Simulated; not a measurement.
This concerns the energy of one form of BaPbO3 over another. The value is E(A) − E(B), in meV per atom.

A: BaPbO3 (Imma), 10 atoms in the cell; this is a cell whose start was taken from, or built on, an entry of a structure database, and that this text hasn't matched to a measured one, k-point mesh 8×8×8 on the run's own vectors.
```
BaPbO3
1.0
    6.11909     0.00000     0.00000
    3.05955    -4.32633     3.09946
    3.05955    -4.32633    -3.09946
Ba Pb O
2 2 6
Cartesian
  6.11909  -6.48950   0.04884
  6.11909  -2.16317  -0.04884
  3.05955  -4.32633   0.00000
  3.05955   0.00000   0.00000
  7.64886  -3.94702  -1.54973
  4.58932  -4.70564   1.54973
  7.64886  -4.70564   1.54973
  4.58932  -3.94702  -1.54973
  3.05955  -2.16317   0.46719
  9.17864  -6.48950  -0.46719
```

B: BaPbO3 (I4/mcm), 10 atoms in the cell; this is a cell whose start was taken from, or built on, an entry of a structure database, and that this text hasn't matched to a measured one, k-point mesh 8×8×8 on the run's own vectors.
```yaml
crystal:
  lattice:
    - [6.08170, 0.00000, 0.00000]
    - [0.00000, 6.08170, 0.00000]
    - [-3.04085, -3.04085, 4.42308]
  atoms:
    - { symbol: Ba, position: [0.25000, 0.75000, 0.50000] }
    - { symbol: Ba, position: [0.75000, 0.25000, 0.50000] }
    - { symbol: Pb, position: [0.00000, 0.00000, 0.00000] }
    - { symbol: Pb, position: [0.50000, 0.50000, 0.00000] }
    - { symbol: O, position: [0.69422, 0.80578, 0.00000] }
    - { symbol: O, position: [0.30578, 0.19422, 0.00000] }
    - { symbol: O, position: [0.19422, 0.69422, 0.00000] }
    - { symbol: O, position: [0.80578, 0.30578, 0.00000] }
    - { symbol: O, position: [0.75000, 0.75000, 0.50000] }
    - { symbol: O, position: [0.25000, 0.25000, 0.50000] }
```

Computed with an electronic-structure code (plane waves, PAW), the program's default PAW set, cutoff 420 eV. The structures are at rest with PBE; other levels are single points on them. HSE06 runs on coarser k-point meshes, mended by the PBE difference between the two meshes. Neutral cells; Fermi-Dirac smearing of at most 0.05 eV in the solids, energies taken to zero width. The lattices are those relaxed with PBE, so at other levels the solids can be strained, which adds to the spread. A dispersion term (D3(BJ), or D4 for r2SCAN) was computed beside these levels and is taken off wherever the name lacks it. Nuclei at rest; no vibrational terms. The structures are the rest points that the relaxations reached, not proven lowest. The runs are scalar-relativistic, without spin-orbit coupling.

Problem. Give the value at the level PBE.

Solution. -4 meV/atom for A less B, too close to call.

Problem. What do the other levels give, and how wide is the spread?

Solution. 
```tsv
Method	value (meV/atom)	less PBE
HSE06	0	4
```

The levels shown span only 4 meV/atom, too little to tell them apart.

The program is an electronic-structure code.
